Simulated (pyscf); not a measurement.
Structures and frequencies: ωB97X-D3(BJ)/def2-SVP in PySCF.

Task: For the elementary gas-phase step HO–C(F)(F)–Si(F)(F)–F + F–Si(F)(F)–F -> F–C(F)(O–Si(F)(F)–F)–Si(F)(F)–F + HF (singlet surface; H–O, F–Si broken, O–Si, F–H formed), what barrier and reaction energy does r²SCAN/def2-TZVP give, measured from the separated reactants?

Result: ΔE‡ = 29.6 kcal/mol, ΔE = +14.9 kcal/mol. ωB97M-D3(BJ)/def2-TZVP gives 32.6 kcal/mol and +14.2 kcal/mol. Zero-point energy shifts the barrier by -1.2 kcal/mol. It is a four-centre exchange, with an imaginary mode of 938i cm⁻¹. HO–C(F)(F)–Si(F)(F)–F lies 32.3 kcal/mol over its isomer F–CH(F)–O–Si(F)(F)–F (electronic energy, ωB97M-D3(BJ)). This is the saddle that the search found; another between the same sides may lie lower.
